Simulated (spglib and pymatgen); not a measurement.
Space group Cmcm (No. 63); a = 3.914 Å, b = 9.954 Å, c = 5.513 Å, α = β = γ = 90.00°

| atom | site | symmetry | x | y | z |
|---|---|---|---|---|---|
| Sc | 4c | m2m | 0.0000 | 0.6878 | 0.2500 |
| Al | 4a | 2/m.. | 0.0000 | 0.0000 | 0.0000 |
| Ge | 4c | m2m | 0.0000 | 0.3854 | 0.2500 |

Q: Compute the powder pattern for Mo Kα radiation (λ = 0.71073 Å).

A: Simulated powder pattern, Mo Kα, λ = 0.71073 Å (kinematic, ideal powder, no thermal factors, no anomalous dispersion; the 30 strongest lines at most, above 1 %, up to 2θ = 45°):

```tsv
2θ (°)	I/Imax (%)	hkl
11.04	34	(021)
11.20	39	(110)
14.81	39	(002)
16.14	88	(130)
16.95	15	(022)
17.78	72	(131)
18.03	22	(041)
18.61	100	(112)
20.92	38	(200)
21.98	19	(132)
22.18	30	(042)
23.10	8.2	(150)
23.72	10	(221)
25.73	16	(202)
25.85	19	(061)
27.65	20	(133)
27.75	12	(241)
29.88	13	(004)
30.68	22	(242)
31.76	24	(171)
33.49	17	(261)
33.54	8.2	(063)
34.04	9.0	(330)
34.14	18	(134)
34.88	9.1	(331)
35.33	14	(312)
36.76	12	(204)
38.39	12	(173)
39.87	8.8	(263)
44.08	7.4	(371)
```

Structure: Materials Project mp-1077599, relaxed with DFT. Worked out with spglib and pymatgen to 0.01 Å.
